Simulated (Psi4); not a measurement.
C2H5S (SMILES [CH2-]CS), charge -1, singlet, at the geometry of the source list (a gas-phase anion, which may not be bound at this level); MP2/STO-3G (Psi4).

The Psi4 input:
```
memory 2 GB

molecule {
-1 1
C     1.29149300    0.27003000    0.00000000
C    -0.22285000    0.41703000    0.00000000
S    -0.97891800   -1.24066600    0.00000000
H    -2.25819600   -0.83712000    0.00000000
H    -0.54782000    0.96710000    0.88579300
H    -0.54782000    0.96710000   -0.88579300
H     1.63205400   -0.27173700    0.88549400
H     1.63205400   -0.27173700   -0.88549400
}

set {
  basis sto-3g
}

energy('mp2')
print_variables()
```

Question: What does Psi4 print? Leave out banner, timings and long lists.

Answer: 
```
    SCF Algorithm Type (re)set to DF.

   => Loading Basis Set <=

    Name: STO-3G
    Role: ORBITAL
    Keyword: BASIS

         ---------------------------------------------------------
                                   SCF
               by Justin Turney, Rob Parrish, Andy Simmonett
                          and Daniel G. A. Smith
                              RHF Reference
         ---------------------------------------------------------

  ==> Geometry <==

    Molecular point group: cs
    Full point group: Cs

    Geometry (in Angstrom), charge = -1, multiplicity = 1:

       Center              X                  Y                   Z               Mass
    ------------   -----------------  -----------------  -----------------  -----------------
         C            1.595777315166     0.775904421821     0.000000000000    12.000000000000
         C            0.081434315166     0.922904421821     0.000000000000    12.000000000000
         S           -0.674633684834    -0.734791578179     0.000000000000    31.972071174400
         H           -1.953911684834    -0.331245578179     0.000000000000     1.007825032230
         H           -0.243535684834     1.472974421821     0.885793000000     1.007825032230
         H           -0.243535684834     1.472974421821    -0.885793000000     1.007825032230
         H            1.936338315166     0.234137421821     0.885494000000     1.007825032230
         H            1.936338315166     0.234137421821    -0.885494000000     1.007825032230

  Running in cs symmetry.

  Rotational constants: A =      0.95943  B =      0.19886  C =      0.17557 [cm^-1]
  Rotational constants: A =  28763.06407  B =   5961.80820  C =   5263.49746 [MHz]
  Nuclear repulsion =   99.852313481018982

  Charge       = -1
  Multiplicity = 1
  Electrons    = 34
  Nalpha       = 17
  Nbeta        = 17

  ==> Algorithm <==

  SCF Algorithm Type is DF.
  DIIS enabled.
  MOM disabled.
  Fractional occupation disabled.
  Guess Type is SAD.
  Energy threshold   = 1.00e-08
  Density threshold  = 1.00e-08
  Integral threshold = 1.00e-12

  ==> Primary Basis <==

  Basis Set: STO-3G
    Blend: STO-3G
    Number of shells: 16
    Number of basis functions: 24
    Number of Cartesian functions: 24
    Spherical Harmonics?: true
    Max angular momentum: 1

   => Loading Basis Set <=

    Name: (STO-3G AUX)
    Role: JKFIT
    Keyword: DF_BASIS_SCF

  ==> Integral Setup <==

  SCF_SUBTYPE=INCORE selected. In-core MEM_DF algorithm will be used.
  Using in-core AOs.

  ==> MemDFJK: Density-Fitted J/K Matrices <==

    J tasked:                   Yes
    K tasked:                   Yes
    wK tasked:                   No
    Algorithm:                 Core
    Schwarz Cutoff:           1E-12
    Mask sparsity (%):       2.0833
    Fitting Condition:        1E-10

   => Auxiliary Basis Set <=

  Basis Set: (STO-3G AUX)
    Blend: DEF2-UNIVERSAL-JKFIT
    Number of shells: 118
    Number of basis functions: 368
    Number of Cartesian functions: 433
    Spherical Harmonics?: true
    Max angular momentum: 4

  Minimum eigenvalue in the overlap matrix is 2.1664091177E-01.
  Reciprocal condition number of the overlap matrix is 9.8303395791E-02.
    Using symmetric orthogonalization.

  ==> Pre-Iterations <==

  SCF Guess: Superposition of Atomic Densities via on-the-fly atomic UHF (no occupation information).

   -------------------------
    Irrep   Nso     Nmo
   -------------------------
     A'        18      18
     A"         6       6
   -------------------------
    Total      24      24
   -------------------------

  ==> Iterations <==

                           Total Energy        Delta E     RMS |[F,P]|

   @DF-RHF iter SAD:  -468.35777772462114   -4.68358e+02   0.00000e+00
   @DF-RHF iter   1:  -470.52203868462641   -2.16426e+00   1.71655e-02 ADIIS/DIIS
   @DF-RHF iter   2:  -470.60333545560331   -8.12968e-02   3.55794e-03 ADIIS/DIIS
   @DF-RHF iter   3:  -470.60660434092188   -3.26889e-03   8.12977e-04 ADIIS/DIIS
   @DF-RHF iter   4:  -470.60684235825261   -2.38017e-04   2.19017e-04 ADIIS/DIIS
   @DF-RHF iter   5:  -470.60686952189781   -2.71636e-05   5.35921e-05 DIIS
   @DF-RHF iter   6:  -470.60687135684157   -1.83494e-06   1.03872e-05 DIIS
   @DF-RHF iter   7:  -470.60687142876355   -7.19220e-08   1.35227e-06 DIIS
   @DF-RHF iter   8:  -470.60687143007124   -1.30768e-09   2.40922e-07 DIIS
   @DF-RHF iter   9:  -470.60687143011069   -3.94493e-11   3.15237e-08 DIIS
   @DF-RHF iter  10:  -470.60687143011137   -6.82121e-13   5.12661e-09 DIIS
  Energy and wave function converged.

  ==> Post-Iterations <==

    Orbital Energies [Eh]
    ---------------------

    Doubly Occupied:

       1Ap   -90.484926     2Ap   -10.776322     3Ap   -10.486826
       4Ap    -8.395671     5Ap    -6.027703     6Ap    -6.025817
       1App   -6.022971     7Ap    -0.737919     8Ap    -0.581900
       9Ap    -0.449422     2App   -0.311970    10Ap    -0.265551
      11Ap    -0.153590    12Ap    -0.131388     3App   -0.124696
       4App   -0.044383    13Ap     0.151956

    Virtual:

      14Ap     0.686237    15Ap     0.743547     5App    0.929169
      16Ap     0.962066    17Ap     1.071104    18Ap     1.127096
       6App    1.159380

    Final Occupation by Irrep:
             Ap   App
    DOCC [    13,    4 ]
    NA   [    13,    4 ]
    NB   [    13,    4 ]

  @DF-RHF Final Energy:  -470.60687143011137

   => Energetics <=

    Nuclear Repulsion Energy =             99.8523134810189816
    One-Electron Energy =                -859.1801689243941382
    Two-Electron Energy =                 288.7209840132637737
    Total Energy =                       -470.6068714301113687

Computation Completed

Properties will be evaluated at   0.000000,   0.000000,   0.000000 [a0]

Properties computed using the SCF density matrix

 Multipole Moments:

 ------------------------------------------------------------------------------------
     Multipole            Electronic (a.u.)      Nuclear  (a.u.)        Total (a.u.)
 ------------------------------------------------------------------------------------

 L = 1.  Multiply by 2.5417464519 to convert [e a0] to [Debye]
 Dipole X            :         -3.6556171            1.3243662           -2.3312510
 Dipole Y            :         -3.8970504            2.8708075           -1.0262429
 Dipole Z            :          0.0000000            0.0000000            0.0000000
 Magnitude           :                                                    2.5471367

 ------------------------------------------------------------------------------------

  //>>>>>>>>>>>>>>>>>>>>>>>>>>>>>>>>>>>//
  //               DFMP2               //
  //<<<<<<<<<<<<<<<<<<<<<<<<<<<<<<<<<<<//

   => Loading Basis Set <=

    Name: (STO-3G AUX)
    Role: RIFIT
    Keyword: DF_BASIS_MP2

	 --------------------------------------------------------
	                          DF-MP2
	      2nd-Order Density-Fitted Moller-Plesset Theory

	        Rob Parrish, Justin Turney, Andy Simmonett,
	           Ed Hohenstein, and C. David Sherrill
	 --------------------------------------------------------

   => Auxiliary Basis Set <=

  Basis Set: (STO-3G AUX)
    Blend: DEF2-SVP-RI
    Number of shells: 82
    Number of basis functions: 228
    Number of Cartesian functions: 258
    Spherical Harmonics?: true
    Max angular momentum: 3

	 --------------------------------------------------------
	                 NBF =    24, NAUX =   228
	 --------------------------------------------------------
	   CLASS    FOCC     OCC    AOCC    AVIR     VIR    FVIR
	   PAIRS       0      17      17       7       7       0
	 --------------------------------------------------------

	-----------------------------------------------------------
	 ==================> DF-MP2 Energies <====================
	-----------------------------------------------------------
	 Reference Energy          =    -470.6068714301113687 [Eh]
	 Singles Energy            =      -0.0000000000000000 [Eh]
	 Same-Spin Energy          =      -0.0114895224508106 [Eh]
	 Opposite-Spin Energy      =      -0.1047913504116061 [Eh]
	 Correlation Energy        =      -0.1162808728624167 [Eh]
	 Total Energy              =    -470.7231523029738014 [Eh]
	-----------------------------------------------------------
	 ================> DF-SCS-MP2 Energies <==================
	-----------------------------------------------------------
	 SCS Same-Spin Scale       =       0.3333333333333333 [-]
	 SCS Opposite-Spin Scale   =       1.2000000000000000 [-]
	 SCS Same-Spin Energy      =      -0.0038298408169369 [Eh]
	 SCS Opposite-Spin Energy  =      -0.1257496204939273 [Eh]
	 SCS Correlation Energy    =      -0.1295794613108642 [Eh]
	 SCS Total Energy          =    -470.7364508914222370 [Eh]
	-----------------------------------------------------------

  Variable Map:
  ----------------------------------------------------------------------------
  "CURRENT CORRELATION ENERGY"           =>      -0.116280872862
  "CURRENT ENERGY"                       =>    -470.723152302974
  "CURRENT REFERENCE ENERGY"             =>    -470.606871430111
  "CUSTOM SCS-MP2 CORRELATION ENERGY"    =>      -0.129579461311
  "CUSTOM SCS-MP2 TOTAL ENERGY"          =>    -470.736450891422
  "DD SOLVATION ENERGY"                  =>       0.000000000000
  "HF KINETIC ENERGY"                    =>     467.065192596142
  "HF POTENTIAL ENERGY"                  =>    -937.672064026253
  "HF TOTAL ENERGY"                      =>    -470.606871430111
  "HF VIRIAL RATIO"                      =>       2.007582836165
  "MP2 CORRELATION ENERGY"               =>      -0.116280872862
  "MP2 DOUBLES ENERGY"                   =>      -0.116280872862
  "MP2 OPPOSITE-SPIN CORRELATION ENERGY" =>      -0.104791350412
  "MP2 SAME-SPIN CORRELATION ENERGY"     =>      -0.011489522451
  "MP2 SINGLES ENERGY"                   =>      -0.000000000000
  "MP2 TOTAL ENERGY"                     =>    -470.723152302974
  "NUCLEAR REPULSION ENERGY"             =>      99.852313481019
  "ONE-ELECTRON ENERGY"                  =>    -859.180168924394
  "PCM POLARIZATION ENERGY"              =>       0.000000000000
  "PE ENERGY"                            =>       0.000000000000
  "SCF ITERATION ENERGY"                 =>    -470.606871430111
  "SCF ITERATIONS"                       =>      10.000000000000
  "SCF TOTAL ENERGY"                     =>    -470.606871430111
  "SCS-MP2 CORRELATION ENERGY"           =>      -0.129579461311
  "SCS-MP2 TOTAL ENERGY"                 =>    -470.736450891422
  "TWO-ELECTRON ENERGY"                  =>     288.720984013264

  Array Variable Map:
  ----------------------------------------------------------------------------
  "CURRENT DIPOLE"                       =>      -2.331250964048 ... 0.000000000000 1 by 3
  "SCF DIPOLE"                           =>      -2.331250964048 ... 0.000000000000 1 by 3
  "SCF TOTAL ENERGIES"                   =>    -468.357777724621 ... -470.606871430111 1 by 11
```
